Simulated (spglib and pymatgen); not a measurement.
Space group P321 (No. 150); a = b = 4.9277 Å, c = 8.4975 Å, α = β = 90.00°, γ = 120.00°

| atom | site | symmetry | x | y | z |
|---|---|---|---|---|---|
| Al | 1a | 32. | 0.0000 | 0.0000 | 0.0000 |
| Tl | 1b | 32. | 0.0000 | 0.0000 | 0.5000 |
| S | 2d | 3.. | 0.3333 | 0.6667 | 0.1967 |
| O | 6g | 1 | 0.1185 | 0.3451 | 0.1383 |
| O | 2d | 3.. | 0.3333 | 0.6667 | 0.3687 |

Task: Generate every atomic position in the conventional cell.

Result: 12 atoms, in fractional coordinates:

```json
[
 {"atom": "Al", "x": "0.0000", "y": "0.0000", "z": "0.0000"},
 {"atom": "Tl", "x": "0.0000", "y": "0.0000", "z": "0.5000"},
 {"atom": "S", "x": "0.3333", "y": "0.6667", "z": "0.1967"},
 {"atom": "S", "x": "0.6667", "y": "0.3333", "z": "0.8033"},
 {"atom": "O", "x": "0.1185", "y": "0.3451", "z": "0.1383"},
 {"atom": "O", "x": "0.2266", "y": "0.8815", "z": "0.1383"},
 {"atom": "O", "x": "0.3451", "y": "0.1185", "z": "0.8617"},
 {"atom": "O", "x": "0.6549", "y": "0.7734", "z": "0.1383"},
 {"atom": "O", "x": "0.7734", "y": "0.6549", "z": "0.8617"},
 {"atom": "O", "x": "0.8815", "y": "0.2266", "z": "0.8617"},
 {"atom": "O", "x": "0.3333", "y": "0.6667", "z": "0.3687"},
 {"atom": "O", "x": "0.6667", "y": "0.3333", "z": "0.6313"}
]
```

Structure: Materials Project mp-1214834, relaxed with DFT. Analysis: spglib and pymatgen, 0.01 Å.
